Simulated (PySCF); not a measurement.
PySCF input file for C₄H₆ClF, SMILES C=C(Cl)[C@H](C)F, TDDFT-PBE/def2-SVPD. Coordinates come from a ωB97X-D3(BJ)/def2-SVP optimisation. The structure was generated by enumeration; whether it is a known compound was not checked. Other conformers were not sampled.

```python
import numpy as np
from pyscf import gto, scf, dft, tdscf

mol = gto.M(
    atom='''
    C     1.54836749   -0.39981769    0.91625268
    C     0.58845843    0.02706702    0.10229360
    Cl    0.69170875    1.56055157   -0.71450553
    C    -0.68079966   -0.73120381   -0.22079410
    C    -1.93224523   -0.04835465    0.30413313
    F    -0.59120556   -1.99363472    0.33780543
    H     1.43970021   -1.37414757    1.39654118
    H     2.44130862    0.19918219    1.10598071
    H    -0.73830473   -0.85351820   -1.31748896
    H    -1.87117122    0.04360220    1.39902655
    H    -2.03279974    0.95529507   -0.13199670
    H    -2.81961786   -0.64322335    0.04297034
    ''',
    basis='def2-SVPD',
    charge=0,
    spin=0,
    max_memory=1600,
    verbose=4,
)
mf = dft.RKS(mol, xc='pbe').density_fit(auxbasis='def2-universal-jkfit')
mf.grids.level = 3
mf.conv_tol = 1e-9
mf.max_cycle = 100
mf.kernel()
mf.grids = dft.Grids(mol).set(level=1).build(with_non0tab=True)  # coarser grid for the response kernel
td = tdscf.TDDFT(mf)
td.singlet = True
td.nstates = 10
td.conv_tol = 1e-4
td.positive_eig_threshold = 1e-6
td.kernel(x0=td.get_init_guess(mf, 15))
td.analyze()
tt = tdscf.TDA(mf)
tt.singlet = False
tt.nstates = 4
tt.conv_tol = 1e-4
tt.positive_eig_threshold = 1e-6
tt.kernel(x0=tt.get_init_guess(mf, 9))
tt.analyze(verbose=3)
```

Output:

```
PySCF version 2.14.0

[INPUT] verbose = 4
[INPUT] num. atoms = 12
[INPUT] num. electrons = 56
[INPUT] charge = 0
[INPUT] spin (= nelec alpha-beta = 2S) = 0
[INPUT] symmetry False subgroup None
[INPUT] Mole.unit = angstrom
[INPUT] Symbol           X                Y                Z      unit          X                Y                Z       unit  Magmom
[INPUT]  1 C      1.548367490000  -0.399817690000   0.916252680000 AA    2.925990496280  -0.755545933856   1.731466626099 Bohr   0.0
[INPUT]  2 C      0.588458430000   0.027067020000   0.102293600000 AA    1.112025268392   0.051149254808   0.193306888296 Bohr   0.0
[INPUT]  3 Cl     0.691708750000   1.560551570000  -0.714505530000 AA    1.307140095465   2.949015070560  -1.350219766187 Bohr   0.0
[INPUT]  4 C     -0.680799660000  -0.731203810000  -0.220794100000 AA   -1.286524903097  -1.381774942139  -0.417240378920 Bohr   0.0
[INPUT]  5 C     -1.932245230000  -0.048354650000   0.304133130000 AA   -3.651414290197  -0.091377045349   0.574728321107 Bohr   0.0
[INPUT]  6 F     -0.591205560000  -1.993634720000   0.337805430000 AA   -1.117216591720  -3.767423613224   0.638359746091 Bohr   0.0
[INPUT]  7 H      1.439700210000  -1.374147570000   1.396541180000 AA    2.720639098379  -2.596762562037   2.639080351877 Bohr   0.0
[INPUT]  8 H      2.441308620000   0.199182190000   1.105980710000 AA    4.613404677340   0.376399787991   2.090000640952 Bohr   0.0
[INPUT]  9 H     -0.738304730000  -0.853518200000  -1.317488960000 AA   -1.395193736171  -1.612915640332  -2.489693306538 Bohr   0.0
[INPUT] 10 H     -1.871171220000   0.043602200000   1.399026550000 AA   -3.536001137968   0.082396216429   2.643777020495 Bohr   0.0
[INPUT] 11 H     -2.032799740000   0.955295070000  -0.131996700000 AA   -3.841434774687   1.805246050447  -0.249437612346 Bohr   0.0
[INPUT] 12 H     -2.819617860000  -0.643223350000   0.042970340000 AA   -5.328305531332  -1.215515968425   0.081202174079 Bohr   0.0

nuclear repulsion = 291.354161106517
number of shells = 76
number of NR pGTOs = 258
number of NR cGTOs = 178
basis = def2-SVPD
ecp = {}


******** <class 'pyscf.df.df_jk.DFRKS'> ********
method = DFRKS
initial guess = minao
damping factor = 0
level_shift factor = 0
DIIS = <class 'pyscf.scf.diis.CDIIS'>
diis_start_cycle = 1
diis_space = 8
diis_damp = 0
SCF conv_tol = 1e-09
SCF conv_tol_grad = None
SCF max_cycles = 100
direct_scf = False
XC library pyscf.dft.libxc version 7.1.2
    S. Lehtola, C. Steigemann, M. J. T. Oliveira, and M. A. L. Marques,  SoftwareX 7, 1–5 (2018)
XC functionals = pbe
    J. P. Perdew, K. Burke, and M. Ernzerhof,  Phys. Rev. Lett. 77, 3865 (1996)
    J. P. Perdew, K. Burke, and M. Ernzerhof,  Phys. Rev. Lett. 78, 1396 (1997)
    J. P. Perdew, K. Burke, and M. Ernzerhof,  Phys. Rev. Lett. 77, 3865 (1996)
    J. P. Perdew, K. Burke, and M. Ernzerhof,  Phys. Rev. Lett. 78, 1396 (1997)
radial grids:
    Treutler-Ahlrichs [JCP 102, 346 (1995); DOI:10.1063/1.469408] (M4) radial grids

becke partition: Becke, JCP 88, 2547 (1988); DOI:10.1063/1.454033
pruning grids: <function nwchem_prune>
grids dens level: 3
symmetrized grids: False
atomic radii adjust function: <function treutler_atomic_radii_adjust>
small_rho_cutoff = 0
Set gradient conv threshold to 3.16228e-05
Initial guess from minao.
tot grids = 148464
init E= -715.615231906465
  HOMO = -0.291806691807492  LUMO = -0.0926642060654532  gap/eV = 5.41894
cycle= 1 E= -715.182608167479  delta_E= 0.433  |g|= 0.563  |ddm|= 5.78
  HOMO = -0.196968664876599  LUMO = -0.0113065218141107  gap/eV = 5.05212
cycle= 2 E= -715.014783811499  delta_E= 0.168  |g|= 1.05  |ddm|= 1.93
  HOMO = -0.22514645487735  LUMO = -0.0380908457404643  gap/eV = 5.09004
cycle= 3 E= -715.241106314571  delta_E= -0.226  |g|= 0.217  |ddm|= 1.43
  HOMO = -0.237730868547868  LUMO = -0.0507031977986054  gap/eV = 5.08928
cycle= 4 E= -715.253103810045  delta_E= -0.012  |g|= 0.0565  |ddm|= 0.451
  HOMO = -0.238447875374921  LUMO = -0.0499904693174797  gap/eV = 5.12819
cycle= 5 E= -715.253758022163  delta_E= -0.000654  |g|= 0.0274  |ddm|= 0.128
  HOMO = -0.237398100686693  LUMO = -0.0495913257958898  gap/eV = 5.11048
cycle= 6 E= -715.253918082944  delta_E= -0.00016  |g|= 0.0062  |ddm|= 0.0343
  HOMO = -0.237225275100861  LUMO = -0.0495250522009378  gap/eV = 5.10758
cycle= 7 E= -715.253926703476  delta_E= -8.62e-06  |g|= 0.0016  |ddm|= 0.0113
  HOMO = -0.237311763124517  LUMO = -0.0495494923173974  gap/eV = 5.10927
cycle= 8 E= -715.253927358893  delta_E= -6.55e-07  |g|= 0.000363  |ddm|= 0.00362
  HOMO = -0.23732768551431  LUMO = -0.0495792807093975  gap/eV = 5.10889
cycle= 9 E= -715.253927391082  delta_E= -3.22e-08  |g|= 0.000139  |ddm|= 0.000791
  HOMO = -0.237312336347554  LUMO = -0.0495630003119674  gap/eV = 5.10892
cycle= 10 E= -715.253927395758  delta_E= -4.68e-09  |g|= 3.49e-05  |ddm|= 0.000278
  HOMO = -0.237315481199019  LUMO = -0.0495664221435796  gap/eV = 5.10891
cycle= 11 E= -715.25392739613  delta_E= -3.71e-10  |g|= 8.05e-06  |ddm|= 0.000103
  HOMO = -0.237314215459518  LUMO = -0.0495651926613059  gap/eV = 5.10891
Extra cycle  E= -715.253927396102  delta_E= 2.8e-11  |g|= 1.32e-05  |ddm|= 4.51e-05
converged SCF energy = -715.253927396102
tot grids = 47168
Overwritten attributes  positive_eig_threshold  of <class 'pyscf.tdscf.rks.CasidaTDDFT'>


******** <class 'pyscf.tdscf.rks.CasidaTDDFT'> for <class 'pyscf.df.df_jk.DFRKS'> ********
nstates = 10 singlet
deg_eia_thresh = 1.000e-03
wfnsym = None
conv_tol = 0.0001
eigh lindep = 1e-12
eigh level_shift = 0
eigh max_cycle = 100


Excitation energies (eV)
[6.10677326 6.29219235 6.34392843 6.59816469 6.97073349 7.28148367
 7.4011015  7.411704   7.45094036 7.63633757]

** Singlet excitation energies and oscillator strengths **
Excited State   1:      6.10677 eV    203.03 nm  f=0.0003
      28 -> 30        0.70350
Excited State   2:      6.29219 eV    197.04 nm  f=0.1630
      24 -> 29       -0.14280
      27 -> 29       -0.16636
      28 -> 29        0.60113
      28 -> 31        0.23330
Excited State   3:      6.34393 eV    195.44 nm  f=0.0089
      27 -> 29       -0.68568
      28 -> 29       -0.13623
Excited State   4:      6.59816 eV    187.91 nm  f=0.0259
      28 -> 29        0.20818
      28 -> 31       -0.65898
Excited State   5:      6.97073 eV    177.86 nm  f=0.0491
      24 -> 29       -0.10617
      26 -> 29       -0.68749
Excited State   6:      7.28148 eV    170.27 nm  f=0.0074
      28 -> 32       -0.69896
Excited State   7:      7.40110 eV    167.52 nm  f=0.0037
      25 -> 29       -0.40571
      27 -> 30        0.51922
      28 -> 33       -0.23370
Excited State   8:      7.41170 eV    167.28 nm  f=0.0084
      25 -> 29        0.48656
      27 -> 30        0.46288
      28 -> 33        0.17761
Excited State   9:      7.45094 eV    166.40 nm  f=0.0182
      24 -> 29       -0.10740
      25 -> 29        0.27113
      28 -> 33       -0.62920
Excited State  10:      7.63634 eV    162.36 nm  f=0.0149
      28 -> 34        0.69589

** Transition electric dipole moments (AU) **
state          X           Y           Z        Dip. S.      Osc.
  1         0.0367     -0.0239     -0.0109      0.0020      0.0003
  2        -0.6474      0.4821     -0.6372      1.0576      0.1630
  3         0.1338     -0.1190      0.1594      0.0575      0.0089
  4        -0.1263      0.2556     -0.2813      0.1604      0.0259
  5        -0.4956     -0.1271     -0.1611      0.2877      0.0491
  6         0.1004      0.1712      0.0466      0.0416      0.0074
  7         0.0468     -0.0754      0.1115      0.0203      0.0037
  8        -0.1810     -0.1151     -0.0048      0.0460      0.0084
  9        -0.2282      0.1344      0.1726      0.0999      0.0182
 10        -0.1274      0.1030      0.2292      0.0794      0.0149

** Transition velocity dipole moments (imaginary part, AU) **
state          X           Y           Z        Dip. S.      Osc.
  1         0.0117     -0.0081     -0.0078      0.0003      0.0008
  2        -0.1489      0.1125     -0.1456      0.0560      0.1616
  3         0.0306     -0.0271      0.0371      0.0030      0.0087
  4        -0.0281      0.0597     -0.0722      0.0096      0.0263
  5        -0.1247     -0.0314     -0.0402      0.0182      0.0473
  6         0.0209      0.0521      0.0184      0.0035      0.0087
  7         0.0108     -0.0215      0.0322      0.0016      0.0040
  8        -0.0502     -0.0317     -0.0033      0.0035      0.0086
  9        -0.0650      0.0397      0.0567      0.0090      0.0219
 10        -0.0379      0.0284      0.0685      0.0069      0.0165

** Transition magnetic dipole moments (imaginary part, AU) **
state          X           Y           Z
  1        -0.1188     -0.1971     -0.0286
  2         0.0900     -0.0841      0.0808
  3        -0.1297     -0.5130      0.2891
  4        -0.4273     -0.4553     -0.2410
  5        -0.0340     -0.0038     -0.0106
  6         0.2122      0.2448     -0.2535
  7        -0.2564      0.2738      0.0491
  8         0.1929      0.0117      0.4272
  9         0.1645     -0.0693      0.1941
 10        -0.2253     -0.0959     -0.1073
Overwritten attributes  positive_eig_threshold  of <class 'pyscf.tdscf.rks.TDA'>


******** <class 'pyscf.tdscf.rks.TDA'> for <class 'pyscf.df.df_jk.DFRKS'> ********
nstates = 4 triplet
deg_eia_thresh = 1.000e-03
wfnsym = None
conv_tol = 0.0001
eigh lindep = 1e-12
eigh level_shift = 0
eigh max_cycle = 100


Excitation energies (eV)
[4.2294712  5.71115181 6.19192878 6.45567653]

** Triplet excitation energies and oscillator strengths **
Excited State   1:      4.22947 eV    293.14 nm  f=0.0000
Excited State   2:      5.71115 eV    217.09 nm  f=0.0000
Excited State   3:      6.19193 eV    200.24 nm  f=0.0000
Excited State   4:      6.45568 eV    192.05 nm  f=0.0000
```

The run converged.
